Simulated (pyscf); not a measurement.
PySCF, gas phase, ωB97X-D3(BJ)/def2-SVP geometries.

Q: Estimate by transition-state theory the rate constant of `[OH][Sn]([OH])([OH])[OH]` + `[SiH4]` → `[OH][SnH]([OH])[OH]` + `[OH][SiH3]` (singlet surface; O–Sn, H–Si broken, H–Sn, O–Si formed) at 298 K, with ωB97M-D3(BJ)/def2-TZVP energies (ideal gas, 1 atm, RRHO with modes under 100 cm⁻¹ raised to 100, one conformer, R ln 2 for chiral ones without a mode under 150 cm⁻¹; no tunnelling).

A: The electronic barrier is 10.1 kcal/mol and the thermal terms add +12.6, so ΔG‡ = 22.7 kcal/mol. With k_BT/h = 6.21e+12 s⁻¹ and RT = 0.592 kcal/mol, and a volume of 4.06e-20 cm³ per molecule at 1 atm, k = 6.0e-24 cm³ molecule⁻¹ s⁻¹. Wigner's tunnelling factor for 298i cm⁻¹ would be 1.09. A shift of 1 kcal/mol in the barrier changes k by a factor 5.4. On the product side the descent ends in an adduct with a O–Sn contact (not fully relaxed), 10.2 kcal/mol under the separated species and 30.9 kcal/mol under the saddle at ωB97X-D3(BJ)/def2-TZVP. What is counted as broken (O–Sn) persists as a longer contact in the product adduct; parting that adduct is a step of its own. At ωB97X-D3(BJ)/def2-TZVP the barrier from the zero used here is 7.3 kcal/mol. This is the saddle that the search found; another between the same sides may lie lower. Elements past Kr carry the def2 core potentials, without spin-orbit coupling.
